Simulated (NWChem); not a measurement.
System meant: CH7BN2O; SMILES COB(N)N

Here is an NWChem input.

```
start job
memory heap 200 mb stack 900 mb global 1100 mb
geometry units angstroms noautosym nocenter noautoz
  B      0.025565    -0.520038    -0.000107
  O      0.715411     0.678245    -0.000319
  C      0.054600     1.901006    -0.000281
  H     -0.582478     2.038032     0.895134
  H      0.801256     2.710146    -0.001331
  H     -0.584179     2.037148    -0.894601
  N     -1.396821    -0.559155    -0.000577
  H     -1.975246     0.266626     0.002355
  H     -1.924217    -1.418932     0.001335
  N      0.818517    -1.696840     0.000566
  H      0.452211    -2.635451    -0.002753
  H      1.825878    -1.638331    -0.002292
end
basis spherical
  B library def2-svp
  O library def2-svp
  C library def2-svp
  H library def2-svp
  N library def2-svp
end
dft
  xc xtpss03 ctpss03
  iterations 150
end
property
  shielding 11 1 2 3 4 5 7 8 9 10 11 12
end
task dft property
```

End of the output:

```
 Vector   23  Occ=0.000000D+00  E= 9.295713D-02
              MO Center= -2.5D-01,  2.4D-01,  1.2D-02, r^2= 4.3D+00
   Bfn.  Coefficient  Atom+Function         Bfn.  Coefficient  Atom+Function
  ----- ------------  ---------------      ----- ------------  ---------------
    44      0.821276   4 H  s                54     -0.797824   6 H  s
    37     -0.633404   3 C  pz                9      0.596749   1 B  pz
     6     -0.475118   1 B  pz               66     -0.311720   7 N  pz
    90     -0.299821  10 N  pz               63      0.255496   7 N  pz
    34     -0.235464   3 C  pz               87      0.222608  10 N  pz

 center of mass
 --------------
 x =   0.05815326 y =  -0.05831826 z =  -0.00030557

 moments of inertia (a.u.)
 ------------------
         455.375624090720           6.368706279959          -0.005977663633
           6.368706279959         210.832611423650           0.037431987577
          -0.005977663633           0.037431987577         654.679838771981

     Multipole analysis of the density
     ---------------------------------

     L   x y z        total         alpha         beta         nuclear
     -   - - -        -----         -----         ----         -------
     0   0 0 0      0.000000    -20.000000    -20.000000     40.000000

     1   1 0 0     -0.575802     -0.423782     -0.423782      0.271761
     1   0 1 0     -0.246035      0.066825      0.066825     -0.379686
     1   0 0 1     -0.000849      0.006192      0.006192     -0.013234

     2   2 0 0    -19.826113    -72.278661    -72.278661    124.731209
     2   1 1 0     -0.782268      3.183540      3.183540     -7.149349
     2   1 0 1     -0.018769      0.000529      0.000529     -0.019828
     2   0 2 0    -17.468575   -145.187045   -145.187045    272.905514
     2   0 1 1      0.013540      0.008749      0.008749     -0.003958
     2   0 0 2    -24.500530    -15.109980    -15.109980      5.719430

          -----------------------------------------
          Chemical Shielding Tensors (GIAO, in ppm)
          -----------------------------------------

 ------------------------------------------------------------------------
  xtpss03: d2 not coded                    0
 ------------------------------------------------------------------------
 ------------------------------------------------------------------------
  current input line :
    31: task dft property
 ------------------------------------------------------------------------
 ------------------------------------------------------------------------
 This error has not yet been assigned to a category
 ------------------------------------------------------------------------
 For more information see the NWChem manual at https://nwchemgit.github.io

0: xtpss03: d2 not coded:Received an Error in Communication
```

Task: Can this run be used? If not, why, and what is the fix?

Result: The run crashed. Cause: this functional's second derivatives, which shieldings need, aren't coded here; the fix takes a hybrid GGA instead. This input runs:
```
start job
memory heap 200 mb stack 900 mb global 1100 mb
geometry units angstroms noautosym nocenter noautoz
  B      0.025565    -0.520038    -0.000107
  O      0.715411     0.678245    -0.000319
  C      0.054600     1.901006    -0.000281
  H     -0.582478     2.038032     0.895134
  H      0.801256     2.710146    -0.001331
  H     -0.584179     2.037148    -0.894601
  N     -1.396821    -0.559155    -0.000577
  H     -1.975246     0.266626     0.002355
  H     -1.924217    -1.418932     0.001335
  N      0.818517    -1.696840     0.000566
  H      0.452211    -2.635451    -0.002753
  H      1.825878    -1.638331    -0.002292
end
basis spherical
  B library def2-svp
  O library def2-svp
  C library def2-svp
  H library def2-svp
  N library def2-svp
end
dft
  xc pbe0
  iterations 150
end
property
  shielding 11 1 2 3 4 5 7 8 9 10 11 12
end
task dft property
```
It converges to -251.54359 Ha (PBE0/def2-SVP, GIAO).
